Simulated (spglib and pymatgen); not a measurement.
**Ce$_{2}$C$_{2}$Cl in C2/c**

Space group C2/c (No. 15); a = 14.637 Å, b = 4.136 Å, c = 6.600 Å, α = 90.00°, β = 101.02°, γ = 90.00°

```csv
atom,site,symmetry,x,y,z
Ce,8f,1,0.3499,0.1919,0.3490
C,8f,1,0.2215,0.1325,0.0279
Cl,4e,2,0.0000,0.2048,0.2500
```

Q: How many optical modes are there at Γ, of which symmetry, and which show in IR and Raman spectra?

A: Point group 2/m, 10 atoms in the primitive cell, 30 modes. Γ = 7Ag + 8Bg + 7Au + 8Bu. Acoustic: Au + 2Bu. IR active: 6Au + 6Bu. Raman active: 7Ag + 8Bg. Silent: none. (Labels as in phonopy's character tables, standard setting.)

The structure is the DFT-relaxed one (GGA, GGA+U or r2SCAN) of Materials Project entry mp-1078814. Analysis: spglib and pymatgen, 0.01 Å.
